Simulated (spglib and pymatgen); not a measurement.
```
SnGeSe2
1.0
    3.95963     0.00000     0.00000
    0.00000     4.67704     0.00000
    0.00000     0.00000    11.37082
Sn Ge Se
2 2 4
Cartesian
  1.97982   1.71203   4.35900
  1.97982   2.96501  10.04441
  0.00000   0.57495   7.13473
  0.00000   4.10209   1.44932
  0.00000   1.10345   9.61494
  0.00000   3.57359   3.92953
  1.97982   1.09270   1.63296
  1.97982   3.58434   7.31837
```

**Question.** Give the reciprocal lattice vectors (with 2π) and the volume of the Brillouin zone.

**Answer.** rows in 1/Å:
```
1.5868  0.0000  0.0000
0.0000  1.3434  0.0000
0.0000  0.0000  0.5526
```

Zone volume 1.178 Å⁻³.

**Question.** How many irreducible k-points remain of a Γ-centred 12×10×4 mesh, with time reversal?

**Answer.** 126 of 480.

The structure is the DFT-relaxed one (GGA, GGA+U or r2SCAN) of Materials Project entry mp-1218835. (spglib and pymatgen; tolerance 0.01 Å.)
